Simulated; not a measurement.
**Unnamed-code run on AlN (P6_3mc, 12 atoms in the cell): self-consistent single point**

Level of theory: LDA (PW92), PAW files made with PBE (plane waves; the unnamed code).

Input as run:

Input for the unnamed code:
```yaml
crystal:
  lattice:
    - [3.148518, 0.000000, 0.000000]
    - [-1.574259, 2.726696, 0.000000]
    - [0.000000, 0.000000, 15.449643]
  atoms:
    - { symbol: Al, position: [0.000000, 0.000000, 0.000000] }
    - { symbol: Al, position: [0.000000, 0.000000, 0.500000] }
    - { symbol: Al, position: [0.666667, 0.333333, 0.833250] }
    - { symbol: Al, position: [0.333333, 0.666667, 0.333250] }
    - { symbol: Al, position: [0.666667, 0.333333, 0.166500] }
    - { symbol: Al, position: [0.333333, 0.666667, 0.666500] }
    - { symbol: N, position: [0.000000, 0.000000, 0.874600] }
    - { symbol: N, position: [0.000000, 0.000000, 0.374600] }
    - { symbol: N, position: [0.666667, 0.333333, 0.707850] }
    - { symbol: N, position: [0.333333, 0.666667, 0.207850] }
    - { symbol: N, position: [0.666667, 0.333333, 0.041500] }
    - { symbol: N, position: [0.333333, 0.666667, 0.541500] }
basis:
  ecutwfc: 420.0
kpoints:
  mp_grid: { grid: [10, 10, 2] }
hamiltonian:
  xc: lda
  pseudopotentials: { paw: { folder: ./paw }, kind: paw }
scf:
  occupations: { method: methfessel_paxton, width: 0.272 }
output:
  forces: true
  eigenvalues: true
  stress: true
```

The program printed (abridged):

```
WARN the atoms were moved onto the symmetric positions of the space group found under crystal.symmetry.tolerance 1.0e-5 (fractional …
WARN dft: RAYON_NUM_THREADS=1 ignored (pool sized by the plan → 1); use --threads N
Pseudopotentials: kind: paw
Pseudopotential: Al, paw, valence charge 3
Pseudopotential: N, paw, valence charge 5
Crystal: 12 atoms, lattice volume = 132.636 Å³
Basis set: ecut = 420 eV, 2571 PW (Γ)
Bands: 36, of which v1, the nominal top of the filled ones, is band 24 counted from 1 (23 counted from 0)
Symmetry: 12 space group operations
Space group: P63mc (ITA 186), of the structure as read, at distance tolerance 5.1e-5 Å
k-points: 28 of 200
PAW frozen core: Al, regenerated for the run's functional, and the local potential with it
PAW frozen core: N, regenerated for the run's functional, and the local potential with it
Initial density: superposition of atomic densities (chi_scale 0.1, normalization cell, long waves kept (reshape's long-wave potential 0.00 eV rms))
Initial wavefunctions: pseudopotential atomic-orbital guess
Eigensolver: davidson
Functional: x = slater, c = lda
SCF iter   1: F=—  HF=-5346.545561 eV  |F-HF|=—  |Δ(HF+E_count)|=         —  Δρ=1.24e-1  dr2=2.57e1  ethr=3.10e-3  ⟨swp⟩=7.2  Hψ=4915  notcnv=0
all-band conjugate gradients solve this SCF's bands
preconditioner: auto → none
SCF iter   2: F=—  HF=-5338.853626 eV  |F-HF|=—  |Δ(HF+E_count)|=    7.69e0  S|Δr|=    0.00e0  Δρ=3.28e-2  dr2=9.51e-1  ethr=3.10e-3  ⟨swp⟩=2.8  Hψ=2178  notcnv=0  defer=182
SCF iter   3: F=—  HF=-5338.525504 eV  |F-HF|=—  |Δ(HF+E_count)|=   3.28e-1  S|Δr|=    0.00e0  Δρ=1.23e-2  dr2=1.18e-1  ethr=1.98e-3  ⟨swp⟩=1.0  Hψ=999  notcnv=0  defer=182
SCF iter   4: F=—  HF=-5338.483576 eV  |F-HF|=—  |Δ(HF+E_count)|=   4.19e-2  S|Δr|=    0.00e0  Δρ=7.70e-4  dr2=9.50e-4  ethr=2.46e-4  ⟨swp⟩=1.7  Hψ=1163  notcnv=0  defer=182
SCF iter   5: F=—  HF=-5338.483312 eV  |F-HF|=—  |Δ(HF+E_count)|=   2.65e-4  S|Δr|=    0.00e0  Δρ=2.41e-4  dr2=9.63e-5  ethr=1.98e-6  ⟨swp⟩=2.0  Hψ=1430  notcnv=0  defer=182
SCF iter   6: F=—  HF=-5338.483282 eV  |F-HF|=—  |Δ(HF+E_count)|=   2.98e-5  S|Δr|=    0.00e0  Δρ=5.61e-5  dr2=2.92e-6  ethr=2.01e-7  ⟨swp⟩=2.1  Hψ=1402  notcnv=0  defer=182
SCF iter   7: F=-5338.483281 eV  HF=-5338.483281 eV  |F-HF|=2.20e-8  |Δ(HF+E_count)|=   9.29e-7  S|Δr|=    0.00e0  Δρ=8.07e-6  dr2=4.70e-8  ethr=2.08e-10  ⟨swp⟩=12.8  Hψ=5727  notcnv=0
SCF 1 converged in 7 iterations: F = -5338.483281 eV  dr2 = 4.70e-8
SCF converged after 7 iterations
Stability not checked (fill_not_monotonic)
Free energy (F): -5338.483281 eV
Harris-Foulkes:  -5338.483281 eV  (|F-HF|=2.20e-8)
Internal energy: -5338.483281 eV  (E = F + TS)
E sigma→0 (E₀):  -5338.483281 eV
Fermi energy:    7.943795 eV
Step filling:    the computed levels leave a gap of 3.6957 eV = 13.6 smearing widths
--- Per-component energies (eV) ---
  E_band       = 55.884033
  E_kinetic    = 921.302265
  E_local      = -1293.227709  (includes V_loc(G=0)·N_el)
  E_nonlocal   = 276.520111
  E_hartree    = 467.366802
  E_xc         = -582.656015
  E_vxc        = -633.412669  (∫ρ·V_xc dr)
  E_paw        = -3384.555119  (= ΣΔE_a)
  E_vpaw       = -150.029206  (= ΣTr[D̂ρ^β])
  E_aug_tail   = 0.004990  (compensation charges beyond the density's cutoff)
  E_ewald      = -1744.053169
  E_core_change = 0.814564  (= ΣΔE_core)
  E_smearing   = 0.000000  (= −TS)
  E_closure    = -0.000000  (closes the sum)
  Σ components = -5338.483281   (vs F -5338.483281, Δ=0.00e0)
--- Forces (eV/Å), atoms counted from 1 ---
  atom   1  Al     0.00000000     0.00000000    -0.13457948
  atom   2  Al     0.00000000    -0.00000000    -0.13457948
  atom   3  Al     0.00000000     0.00000000     0.11855396
  atom   4  Al     0.00000000     0.00000000     0.11855396
  atom   5  Al     0.00000000     0.00000000     0.04012618
  atom   6  Al     0.00000000     0.00000000     0.04012618
  atom   7  N      0.00000000     0.00000000     0.02121858
  atom   8  N      0.00000000     0.00000000     0.02121858
  atom   9  N     -0.00000000    -0.00000000     0.02802431
  atom  10  N      0.00000000     0.00000000     0.02802431
  atom  11  N     -0.00000000     0.00000000    -0.07338059
  atom  12  N      0.00000000     0.00000000    -0.07338059
  max |Σ_I F_I| component: 7.41e-5 eV/Å
--- Stress (GPa, compression-positive) ---
      -13.418380      -0.000000       0.000000
        0.000000     -13.418380       0.000000
       -0.000000       0.000000     -15.246411
  P = ⅓ Tr σ = -14.0277 GPa (-140.277 kbar)
  The stress holds the Pulay correction. Without it, at fixed plane waves, as pw.x and ABINIT print it: P = -14.3824 GPa
--- Band table (eV; the first three rows and the last of 28) ---
  k-point 0: bands = ["-8.4153", "-8.0735", "-7.9985", "-7.1284", "-7.0696", "-6.4711", "0.4063", "1.6140", "1.6937", "4.2157", "4.2902", "5.5660", "5.5660", "5.6477", "5.6477", "5.7303", "5.7303", "5.9179", "5.9179", "5.9811", "5.9811", "6.0831", [...]
  k-point 1: bands = ["-8.3189", "-8.3189", "-7.6043", "-7.6043", "-6.6555", "-6.6555", "0.7484", "0.7484", "2.8921", "2.8921", "5.4916", "5.4916", "5.5946", "5.5946", "5.5946", "5.5946", "5.8186", "5.8186", "5.8186", "5.8186", "6.0525", "6.0525", [...]
  k-point 2: bands = ["-8.2915", "-7.9567", "-7.8813", "-7.0339", "-6.9745", "-6.3979", "0.5550", "1.6901", "1.7707", "4.0519", "4.1197", "5.0149", "5.1770", "5.2538", "5.3979", "5.4407", "5.5158", "5.5933", "5.6230", "5.7322", "5.8566", "5.9191", [...]
  k-point 27: bands = ["-6.1793", "-6.1793", "-6.0199", "-6.0199", "-5.8913", "-5.8913", "1.4944", "1.4944", "1.6015", "1.6015", "2.0584", "2.0584", "2.5155", "2.5155", "3.0387", "3.0387", "3.3691", "3.3691", "4.2911", "4.2911", "4.9066", "4.9066", [...]
```

The run converged in 7 iterations.

The starting cell was generated: these elements placed on a structure prototype, without a prior relaxation; it need not be a known phase or ordering of this composition. With a pressure of about -14 GPa the cell is away from its equilibrium volume at this level. The unnamed code's pressure includes its estimate of the finite-basis (Pulay) stress.
